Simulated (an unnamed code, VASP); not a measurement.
## HfB2 in two plane-wave programs

Wanted: the spread between two codes on one cell, functional and k mesh.

Method: plane waves, with VASP 6.6.1 beside it; relaxation of cell and atoms at PBEsol, spin-orbit coupling, in the unnamed code.

## Step 1: The structure

It takes space group P6/mmm (No. 191, hexagonal). The conventional cell has a = 3.140 Å, b = 3.140 Å, c = 3.480 Å, α = 90.00°, β = 90.00°, γ = 120.00°. Hf has 12 B at 2.51 Å nearest. Nearest to B lie 3 B at 1.81 Å and 6 Hf at 2.51 Å. Farther neighbours are not listed.

## Step 2: unnamed code: relaxation of cell and atoms, PBEsol, spin-orbit coupling

The unnamed code runs on its fully relativistic PAW (standard-fr) files.

The relaxed volume is the usual yardstick between codes: its relative difference is about their pressure difference at one cell divided by the bulk modulus.

Contents of input.yaml:

```yaml
crystal:
  lattice:
    - [3.14, 0.0, 0.0]
    - [-1.57, 2.7193197679, 0.0]
    - [0.0, 0.0, 3.48]
  atoms:
    - { symbol: Hf, position: [0.0, 0.0, 0.0] }
    - { symbol: B, position: [0.6666666667, 0.3333333333, 0.5] }
    - { symbol: B, position: [0.3333333333, 0.6666666667, 0.5] }
hamiltonian:
  xc: pbesol
  pseudopotentials: { kind: paw_fr }
magnetization:
  noncollinear: true
  spin_orbit: true
kpoints:
  mp_grid: { grid: [8, 8, 6] }
scf:
  occupations: { method: methfessel_paxton, width: 0.1 }
relax:
  f_tol: 0.01
  max_steps: 60
  cell: { stress_tol: 0.05 }
output:
  forces: true
  stress: true
  write_density: true
  write_potential: true
  elf: true
  volumetric_format: npy
```

On the command line:

```bash
> dft run input.yaml --threads 4 --pin off --max-ram 9216MiB --backend cpu --events-out ev --progress --plain --runs-dir out
```

Numbers of over 12 decimals in the logs are rounded to 6 here.

What it wrote:

```text
Engine: dft, aarch64-unknown-linux-gnu
Pseudopotentials: kind: paw_fr
Pseudopotential: Hf, paw_fr, valence charge 26, recommended cutoff 420 eV (normal), Hf.paw#standard-fr
Pseudopotential: B, paw_fr, valence charge 3, recommended cutoff 420 eV (normal), B.paw#standard-fr
Functional definition: PBEsol
  exchange = pbesol_x
  correlation = pbesol_c
non-collinear run that drives no moment, with spin-orbit: no starting moment large enough to seed its density (crystal.atoms[].spin), no starting occupations that ask for one, no magnetisation constraint and no magnetic field, so the semilocal B_xc is pinned to zero
Crystal: 3 atoms, lattice volume = 29.715 Å³
Basis set: ecut = 420 eV, 563 PW (Γ), exchange–correlation on 48×48×48 points (8 copies of the dense FFT grid, shifted against one another)
Bands: 40, of which v1, the nominal top of the filled ones, is band 32 counted from 1 (31 counted from 0)
Symmetry: 24 space group operations + 24 with time reversal
Magnetic group: BNS 191.234 (UNI 1464), of the structure as read, at distance tolerance 3.1e-5 Å
k-points: 40 of 384
Projection manifold: j_resolved (fully-relativistic pseudo-atomic orbitals)
Non-local potential: Hf, projectors of the file, l = 0: 3, l = 1: 4, l = 2: 4, l = 3: 6
Non-local potential: B, projectors of the file, l = 0: 2, l = 1: 4, l = 2: 2
PAW form: soft (Blöchl's): semilocal exchange-correlation on the pseudo side does not see the compensation charge
PAW frozen core: Hf, regenerated for the run's functional, and the local potential with it (the file was generated under x = pbe(κ = 0.804, μ = 0.219515), c = pbe(β = 0.066725))
PAW frozen core: B, regenerated for the run's functional, and the local potential with it (the file was generated under x = pbe(κ = 0.804, μ = 0.219515), c = pbe(β = 0.066725))
PAW one-centre angular grid: Hf, 590 points (default); XC on 64 Gauss nodes
PAW one-centre angular grid: B, 110 points (default); XC on 64 Gauss nodes
Initial density: superposition of atomic densities (chi_scale 0.1, normalization cell, long waves kept (reshape's long-wave potential 0.00 eV rms))
Initial wavefunctions: pseudopotential atomic-orbital guess
Functional: x = pbesol(κ = 0.804, μ = 0.123457), c = pbesol(β = 0.046)
SCF iter   1: F=—  HF=-15925.406010 eV  |F-HF|=—  |Δ(HF+E_count)|=         —  Δρ=6.36e-2  dr2=1.78e0  dr2_m=0.00e0 (ungated)  ethr=3.10e-3  |M|=0.00e0 ∫|m|=0.00e0 μB  |m|>n=0.0e0 m-floor=0.0e0 τ_xc=0.0e0  β_m=0.30  ⟨swp⟩=4.4  Hψ=3218  notcnv=0  defer=6
preconditioner: auto → none  [metal: Δε(μ)=0.044 eV  Ē_g=16.732 eV  σ=0.100 eV  W_gap=0.33  n_scr=8 (ndim 8)  ℏωp=37.3 eV  f_vac=0.000  D(μ)=1.09/eV (n_scr^D=8)  sad-step TF]
SCF iter   2: F=—  HF=-15925.123543 eV  |F-HF|=—  |Δ(HF+E_count)|=   2.82e-1  S|Δr|=    0.00e0  Δρ=4.50e-2  dr2=8.93e-1  dr2_m=0.00e0 (ungated)  ethr=3.10e-3  |M|=0.00e0 ∫|m|=0.00e0 μB  |m|>n=0.0e0 m-floor=0.0e0 τ_xc=0.0e0  β_m=0.61  ⟨swp⟩=2.0  Hψ=1059  notcnv=0  defer=114
SCF iter   3: F=—  HF=-15924.843091 eV  |F-HF|=—  |Δ(HF+E_count)|=   2.80e-1  S|Δr|=    0.00e0  Δρ=8.79e-3  dr2=1.52e-2  dr2_m=0.00e0 (ungated)  ethr=2.79e-3  |M|=0.00e0 ∫|m|=0.00e0 μB  |m|>n=0.0e0 m-floor=0.0e0 τ_xc=0.0e0  β_m=0.50  ⟨swp⟩=2.9  Hψ=1401  notcnv=0  defer=118
SCF iter   4: F=—  HF=-15924.812540 eV  |F-HF|=—  |Δ(HF+E_count)|=   3.06e-2  S|Δr|=    0.00e0  Δρ=2.89e-3  dr2=1.19e-3  dr2_m=0.00e0 (ungated)  ethr=4.76e-5  |M|=0.00e0 ∫|m|=0.00e0 μB  |m|>n=0.0e0 m-floor=0.0e0 τ_xc=0.0e0  β_m=0.75  ⟨swp⟩=2.1  Hψ=1645  notcnv=0  defer=112
SCF iter   5: F=—  HF=-15924.815729 eV  |F-HF|=—  |Δ(HF+E_count)|=   3.19e-3  S|Δr|=    0.00e0  Δρ=9.45e-4  dr2=4.55e-4  dr2_m=0.00e0 (ungated)  ethr=3.71e-6  |M|=0.00e0 ∫|m|=0.00e0 μB  |m|>n=0.0e0 m-floor=0.0e0 τ_xc=0.0e0  β_m=0.74  ⟨swp⟩=2.0  Hψ=1427  notcnv=0  defer=112
SCF iter   6: F=—  HF=-15924.815607 eV  |F-HF|=—  |Δ(HF+E_count)|=   1.21e-4  S|Δr|=    0.00e0  Δρ=2.30e-4  dr2=2.55e-5  dr2_m=0.00e0 (ungated)  ethr=1.42e-6  |M|=0.00e0 ∫|m|=0.00e0 μB  |m|>n=0.0e0 m-floor=0.0e0 τ_xc=0.0e0  β_m=0.71  ⟨swp⟩=2.0  Hψ=1141  notcnv=0  defer=112
SCF iter   7: F=—  HF=-15924.815600 eV  |F-HF|=—  |Δ(HF+E_count)|=   7.65e-6  S|Δr|=    0.00e0  Δρ=3.89e-5  dr2=2.00e-7  dr2_m=0.00e0 (ungated)  ethr=7.96e-8  |M|=0.00e0 ∫|m|=0.00e0 μB  |m|>n=0.0e0 m-floor=0.0e0 τ_xc=0.0e0  β_m=0.77  ⟨swp⟩=2.0  Hψ=1059  notcnv=0  defer=112
SCF iter   8: F=-15924.815600 eV  HF=-15924.815600 eV  |F-HF|=4.51e-10  |Δ(HF+E_count)|=   5.41e-8  S|Δr|=    0.00e0  Δρ=3.90e-6  dr2=1.56e-9  dr2_m=0.00e0 (ungated)  ethr=3.13e-10  |M|=0.00e0 ∫|m|=0.00e0 μB  |m|>n=0.0e0 m-floor=0.0e0 τ_xc=0.0e0  ⟨swp⟩=7.5  Hψ=4881  notcnv=0
SCF 1 converged in 8 iterations: F = -15924.815600 eV  dr2 = 1.56e-9
  greatest PAW one-centre occupation: 0.998 electrons in one spin orbital (limit 2), on the Hf atom at site 0 (counted from 0), in its partial waves of l = 0
relax step   1: F+E_penalty+E_count = -15924.81559952 eV  Δ(F+E_penalty+E_count) = +0.000e0 eV  max|allowed force component| = 1.480e-16 eV/Å  Δτ_max = 0.0000 Å  P = -4.730 GPa  Ω = 29.715 Å³  (8 SCF iters, dr2 threshold 1.00e-7 eV, accepted)
[...]
relax step   2: F+E_penalty+E_count = -15924.82287456 eV  Δ(F+E_penalty+E_count) = -7.275e-3 eV  max|allowed force component| = 1.480e-16 eV/Å  Δτ_max = 0.0000 Å  P = +2.166 GPa  Ω = 28.892 Å³  energy of the carried Pulay correction = +8.789e-4 eV  (6 SCF iters, dr2 threshold 3.00e-7 eV, accepted)
[...]
relax step   3: F+E_penalty+E_count = -15924.82590344 eV  Δ(F+E_penalty+E_count) = -3.029e-3 eV  max|allowed force component| = 1.511e-16 eV/Å  Δτ_max = 0.0000 Å  P = +0.068 GPa  Ω = 29.142 Å³  energy of the carried Pulay correction = +6.235e-4 eV  (5 SCF iters, dr2 threshold 3.00e-7 eV, accepted)
[...]
relax step   4: F+E_penalty+E_count = -15924.82596071 eV  Δ(F+E_penalty+E_count) = -5.726e-5 eV  max|allowed force component| = 1.511e-16 eV/Å  Δτ_max = 0.0000 Å  P = -0.014 GPa  Ω = 29.147 Å³  energy of the carried Pulay correction = +6.128e-4 eV  (3 SCF iters, dr2 threshold 2.84e-7 eV, accepted)
[...]
relax step   5: F+E_penalty+E_count = -15924.82540149 eV  Δ(F+E_penalty+E_count) = +5.592e-4 eV  max|allowed force component| = 1.634e-16 eV/Å  Δτ_max = 0.0000 Å  P = -0.036 GPa  Ω = 29.147 Å³  stress off target by 6.62e-2 GPa  SCF on the basis re-selected at this cell (its energy is not comparable with the rows above)  (6 SCF iters)
[...]
relax step   6: F+E_penalty+E_count = -15924.82540682 eV  Δ(F+E_penalty+E_count) = -5.330e-6 eV  max|allowed force component| = 1.480e-16 eV/Å  Δτ_max = 0.0000 Å  P = -0.001 GPa  Ω = 29.143 Å³  energy of the carried Pulay correction = +4.433e-6 eV  (3 SCF iters, dr2 threshold 1.10e-8 eV, accepted)
[...]
relax step   7: F+E_penalty+E_count = -15924.82539347 eV  Δ(F+E_penalty+E_count) = +1.335e-5 eV  max|allowed force component| = 1.634e-16 eV/Å  Δτ_max = 0.0000 Å  P = -0.001 GPa  Ω = 29.143 Å³  stress off target by 8.75e-4 GPa  SCF on the basis re-selected at this cell (its energy is not comparable with the rows above)  (3 SCF iters)
basis re-selected at this cell: Δ(F+E_penalty+E_count) = +1.335e-5 eV, ΔP = -0.000 GPa vs the last step (what re-selecting the basis moved, of the pressure what is left beyond the Pulay correction that the steps carried, after the strain that the cell walked since its last selection, with what the two solves' SCF thresholds leave and, on support functions, any second-order correction that the steps lacked; it is no m [...]
SCF converged after 3 iterations
Stability not checked: this state was not tested for a lower state beside it, because cold or Methfessel-Paxton smearing, or corrected tetrahedra, fill the levels in a way that the test cannot read (fill_not_monotonic; see scf.lower_state_search)
Magnetization: |M| = 0.0000 μB,  M = (+0.0000, +0.0000, +0.0000) μB
Absolute magnetization: 0.0000 μB (∫|m|)
  site 0: m = (+0.0000, +0.0000, +0.0000) μB, |m| = 0.0000 μB  (R = 1.03 Å)
  site 1: m = (+0.0000, +0.0000, +0.0000) μB, |m| = 0.0000 μB  (R = 0.75 Å)
  site 2: m = (+0.0000, +0.0000, +0.0000) μB, |m| = 0.0000 μB  (R = 0.75 Å)
Free energy (F): -15924.825393 eV
Harris-Foulkes:  -15924.825393 eV  (|F-HF|=5.46e-12)
Internal energy: -15924.825459 eV  (E = F + TS)
E sigma→0 (E₀):  -15924.825410 eV
Entropy (-TS):   0.000065 eV (0.022 meV/atom)
Fermi energy:    21.029707 eV
--- Per-component energies (eV) ---
  E_band       = 139.862131
  E_kinetic    = 527.957073
  E_local      = -5228.167897  (includes V_loc(G=0)·N_el)
  E_nonlocal   = -1217.378048
  E_hartree    = 2495.657318
  E_xc         = -364.742142
  E_vxc        = -346.695280  (∫ρ·V_xc dr)
  E_paw        = -6977.106517  (= ΣΔE_a)
  E_vpaw       = 1412.831930  (= ΣTr[D̂ρ^β])
  E_aug_tail   = -0.000007  (compensation charges beyond the density's cutoff)
  E_ewald      = -5162.330674
  E_core_change = 1.285436  (= ΣΔE_core)
  E_smearing   = 0.000065  (= −TS)
  E_closure    = 0.000000  (closes the sum)
  Σ components = -15924.825393   (vs F -15924.825393, Δ=0.00e0)
--- Forces (eV/Å), atoms counted from 1 ---
  atom   1  Hf     0.00000000    -0.00000000     0.00000000
  atom   2  B     -0.00000000     0.00000000     0.00000000
  atom   3  B      0.00000000    -0.00000000     0.00000000
  max |Σ_I F_I| component: 6.48e-17 eV/Å
--- Stress (GPa, compression-positive) ---
       -0.000875       0.000000       0.000000
        0.000000      -0.000875       0.000000
        0.000000       0.000000      -0.000311
  P = ⅓ Tr σ = -0.0007 GPa (-0.007 kbar)
--- Band table (eV; the first three rows and the last of 40) ---
  k-point 0: bands = [... 28 lower, 17.8345, 17.8345, 18.1536, 18.1536, 24.7316, 24.7316, 24.9157, 24.9157, ... 4 higher]
  k-point 1: bands = [... 28 lower, 18.1279, 18.1279, 19.9904, 19.9904, 22.8630, 22.8630, 23.0398, 23.0398, ... 4 higher]
  k-point 2: bands = [... 28 lower, 18.9320, 18.9320, 21.3648, 21.3648, 21.5520, 21.5520, 22.0792, 22.0792, ... 4 higher]
  k-point 39: bands = [... 28 lower, 17.2085, 17.2085, 17.8222, 17.8222, 25.4386, 25.4386, 26.5563, 26.5563, ... 4 higher]
--- Relaxed structure (5 steps of the walk, 5 accepted, 2 SCFs on fresh bases) ---
  F+E_penalty+E_count = -15924.82539347 eV   max|allowed force component| = 1.634e-16 eV/Å   (the final SCF, on the basis selected at the relaxed cell)
  cell:  # Å, volume = 29.1429 Å³
    - [3.129019, 0.0, 0.0]
    - [-1.564510, 2.709810, 0.0]
    - [0.0, 0.0, 3.437047]
  atoms:
    - { symbol: Hf, position: [0, 0, 0.0] }
    - { symbol: B, position: [0.666667, 0.333333, 0.5] }
    - { symbol: B, position: [0.333333, 0.666667, 0.5] }
```

Elapsed: 15 s, on 4 threads of Arm Neoverse V1, shared host; peak memory 0.55 GiB.

(Continued in part 2 of 2.)

[Lines on the potential files, build, host, timing and source positions are cut from VASP's logs without a mark.]

[Logs are printed without paths, hosts, clocks, repeated set-up lines and the standing remarks that a program may print on its own settings, such as how far it seeks lower states.]

[Hosts, paths, dates, database ids (printed as entryN), source tags and the programs' standing remarks are cut or masked in the printed files.]
